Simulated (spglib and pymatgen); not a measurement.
**Ta3WS8 structure problem**

```yaml
crystal:
  lattice:
    - [-1.65329, 12.69165, 2.86644]
    - [1.65329, -12.69165, 2.86644]
    - [1.65329, 12.69165, -2.86644]
  atoms:
    - { symbol: Ta, position: [0.99483, 0.99483, 0.00000] }
    - { symbol: Ta, position: [0.24984, 0.00004, 0.24980] }
    - { symbol: Ta, position: [0.75024, 0.00004, 0.75020] }
    - { symbol: W, position: [0.50279, 0.00279, 0.50000] }
    - { symbol: S, position: [0.76813, 0.32902, 0.43911] }
    - { symbol: S, position: [0.88991, 0.32902, 0.56089] }
    - { symbol: S, position: [0.27769, 0.33737, 0.94032] }
    - { symbol: S, position: [0.39705, 0.33737, 0.05968] }
    - { symbol: S, position: [0.47789, 0.66650, 0.81139] }
    - { symbol: S, position: [0.85511, 0.66650, 0.18861] }
    - { symbol: S, position: [0.97858, 0.66709, 0.31149] }
    - { symbol: S, position: [0.35560, 0.66709, 0.68851] }
```

Give it as an XYZ file.


```xyz
12
Lattice="-1.6533 12.6916 2.8664 1.6533 -12.6916 2.8664 1.6533 12.6916 -2.8664" Properties=species:S:1:pos:R:3 pbc="T T T"
Ta     0.0000     0.0000     5.7032
Ta     0.0000     6.3407     0.0002
Ta     0.0000    19.0426     0.0002
W      0.0000    12.6916     0.0160
S      0.0000    11.1461     1.8862
S      0.0000    14.2372     1.8862
S      1.6533    11.1768    -0.9323
S      0.0000     1.5149     1.9341
S      1.6533     7.9041     0.9545
S      0.0000     4.7875     3.8210
S      0.0000     7.9066     3.8243
S      1.6533     4.7850     0.9579
```

Structure: Materials Project mp-1218062, relaxed with DFT. Analysis: spglib and pymatgen, 0.01 Å.
